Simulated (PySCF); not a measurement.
Gas-phase reaction: 2 TiCl₃OH + Ti(OH)₄ = 3 TiO₂ + 6 HCl

Method: PySCF energies plus ideal-gas RRHO corrections (1 bar). † marks an energy on the PBE0/def2-TZVP geometry and frequencies; other levels use their own. 6-31G* has spherical d functions here. All species are closed-shell singlets. B3LYP is the form with VWN-RPA correlation. TiCl₃OH, Ti(OH)₄: computed as isolated molecules; such fragments, hydroxides, amides, oligomers or adducts are transient or little studied in the gas. The harmonic model lacks anharmonicity and excited electronic states, which grow with temperature; levels with a mode under 35 cm⁻¹ are left out. Soft modes under 120 cm⁻¹ make the harmonic entropy rough for TiCl₃OH.

ΔH° and ΔS° at 298 K: B3LYP/6-31G* 1612 kJ, 767 J/K; B3LYP/def2-TZVP† 1618 kJ, 757 J/K; BLYP/def2-TZVP† 1501 kJ, 757 J/K; HF/def2-TZVP† 1971 kJ, 757 J/K.

With the heat capacities included, give log10 K (1 bar) at 500, 800, 1000, 1200, 1800 K from B3LYP/6-31G*, B3LYP/def2-TZVP†, BLYP/def2-TZVP†, HF/def2-TZVP†.


| T (K) | B3LYP/6-31G* | B3LYP/def2-TZVP† | BLYP/def2-TZVP† | HF/def2-TZVP† |
|---|---|---|---|---|
| 500 | -128.7 | -129.8 | -117.6 | -166.7 |
| 800 | -66.3 | -67.3 | -59.6 | -90.3 |
| 1000 | -45.8 | -46.6 | -40.6 | -65.1 |
| 1200 | -32.2 | -33.0 | -27.9 | -48.4 |
| 1800 | -9.9 | -10.7 | -7.3 | -20.9 |
